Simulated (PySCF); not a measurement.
Gas-phase reaction: 2 SnHCl + 6 Cl ⇌ 2 SnCl₄ + H₂

Energies from PySCF (xtb for GFN2), thermal terms from the rigid-rotor harmonic-oscillator model, ideal gas at 1 bar. † marks an energy on the PBE0/def2-TZVP geometry and frequencies; other levels use their own. Open shells (unrestricted): Cl (multiplicity 2); the rest are closed-shell singlets. GFN2 has no spin-polarisation term. Spin-orbit splitting is ignored; it lowers the true energy and changes the entropy of Cl. B3LYP is the form with VWN-RPA correlation. Sn: scalar-relativistic def2 core potential, no spin-orbit coupling. SnHCl: computed as isolated molecules; such fragments, hydroxides, amides, oligomers or adducts are transient or little studied in the gas.

HF/def2-TZVP† gives ΔH°(298 K) = -1285 kJ.

Question: What do GFN2-xTB, B3LYP/def2-TZVP†, PBE0/def2-SVP† give?

Answer: GFN2-xTB: -1400 kJ; B3LYP/def2-TZVP†: -1622 kJ; PBE0/def2-SVP†: -1705 kJ. For scale, ΔH°(298 K) is -1285 kJ at this level, -1780 kJ at ωB97M-V/def2-TZVP†, and runs from -2037 to -1285 kJ over the 18 levels computed.
